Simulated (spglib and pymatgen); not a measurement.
Yb(GeRh)2: a form to analyse

Input:

```cif
data_Ge2Rh2Yb
_chemical_formula_sum 'Yb1 Ge2 Rh2'
_space_group_name_H-M_alt 'P 1'
_space_group_IT_number 1
_cell_length_a 5.96969
_cell_length_b 5.96969
_cell_length_c 5.96969
_cell_angle_alpha 139.146
_cell_angle_beta 139.146
_cell_angle_gamma 59.153
loop_
_space_group_symop_operation_xyz
  'x, y, z'
loop_
_atom_site_label
_atom_site_type_symbol
_atom_site_fract_x
_atom_site_fract_y
_atom_site_fract_z
_atom_site_occupancy
Yb1 Yb 0.00000 0.00000 0.00000 1
Ge1 Ge 0.37549 0.37549 0.00000 1
Ge2 Ge 0.62451 0.62451 0.00000 1
Rh1 Rh 0.75000 0.25000 0.50000 1
Rh2 Rh 0.25000 0.75000 0.50000 1
```

Q: What is the symmetry of this crystal? Give space group, standard cell and sites.

A: Tetragonal, point group 4/mmm, Pearson symbol tI10; the primitive cell holds 5 atoms. Sites, in one of the equivalent choices of origin:

Space group I4/mmm (No. 139); a = 4.1670 Å, b = 4.1670 Å, c = 10.3836 Å, α = 90.00°, β = 90.00°, γ = 90.00°

```tsv
atom	site	symmetry	x	y	z
Yb	2a	4/mmm	0.0000	0.0000	0.0000
Ge	4e	4mm	0.0000	0.0000	0.3755
Rh	4d	-4m2	0.0000	0.5000	0.2500
```

The structure is the DFT-relaxed one (GGA, GGA+U or r2SCAN) of Materials Project entry mp-567427. Analysis: spglib and pymatgen, 0.01 Å.
